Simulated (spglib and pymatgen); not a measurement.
## LiH$_{6}$NO$_{6}$: one structure

```cif
data_H24Li4N4O24
_chemical_formula_sum 'Li4 H24 N4 O24'
_space_group_name_H-M_alt 'Cmcm'
_space_group_IT_number 63
_space_group_name_Hall '-C 2c 2'
_cell_length_a 6.93911
_cell_length_b 12.68564
_cell_length_c 6.06861
_cell_angle_alpha 90.000
_cell_angle_beta 90.000
_cell_angle_gamma 90.000
loop_
_atom_site_label
_atom_site_type_symbol
_atom_site_symmetry_multiplicity
_atom_site_Wyckoff_symbol
_atom_site_fract_x
_atom_site_fract_y
_atom_site_fract_z
_atom_site_occupancy
Li1 Li 4 a 0.00000 0.00000 0.00000 1
H1 H 8 f 0.00000 0.68070 0.12060 1
H2 H 8 g 0.21460 0.41560 0.25000 1
H3 H 8 g 0.30500 0.03810 0.25000 1
N1 N 4 c 0.00000 0.22010 0.25000 1
O1 O 8 f 0.00000 0.17220 0.06790 1
O2 O 8 g 0.20860 0.01950 0.75000 1
O3 O 4 c 0.00000 0.32140 0.25000 1
O4 O 4 c 0.00000 0.63400 0.25000 1
```

Problem. List the strongest reflections for Mo Kα radiation (λ = 0.71073 Å).

Solution. Simulated powder pattern, Mo Kα, λ = 0.71073 Å (kinematic, ideal powder, no thermal factors, no anomalous dispersion; the 30 strongest lines at most, above 1 %, up to 2θ = 45°):

| 2θ (°) | d (Å) | I/Imax (%) | hkl |
|---|---|---|---|
| 6.69 | 6.088 | 11 | (110) |
| 9.30 | 4.385 | 7.8 | (021) |
| 9.49 | 4.298 | 61 | (111) |
| 11.76 | 3.470 | 40 | (200) |
| 13.15 | 3.103 | 33 | (131) |
| 13.41 | 3.044 | 100 | (220) |
| 13.45 | 3.034 | 34 | (002) |
| 14.53 | 2.811 | 11 | (041) |
| 14.92 | 2.737 | 5.2 | (022) |
| 15.01 | 2.721 | 24 | (221) |
| 15.04 | 2.716 | 16 | (112) |
| 17.15 | 2.383 | 12 | (150) |
| 17.46 | 2.341 | 15 | (240) |
| 17.60 | 2.323 | 34 | (132) |
| 19.04 | 2.149 | 30 | (222) |
| 19.20 | 2.131 | 9.5 | (311) |
| 19.35 | 2.114 | 17 | (060) |
| 22.11 | 1.853 | 7.8 | (242) |
| 22.51 | 1.820 | 17 | (312) |
| 22.70 | 1.805 | 4.3 | (260) |
| 23.64 | 1.735 | 16 | (400)+(062) |
| 26.85 | 1.531 | 7.8 | (243) |
| 27.09 | 1.517 | 5.5 | (004) |
| 29.65 | 1.389 | 5.7 | (371) |
| 30.34 | 1.358 | 3.8 | (224) |
| 30.73 | 1.341 | 4.1 | (460) |
| 31.59 | 1.306 | 4.1 | (353) |
| 31.96 | 1.291 | 5.1 | (372) |
| 34.18 | 1.209 | 5.0 | (532) |
| 40.51 | 1.027 | 5.6 | (2 10 3) |

Coordinates from mp-23906 of the Materials Project (computed, not measured). Analysis: spglib and pymatgen, 0.01 Å.
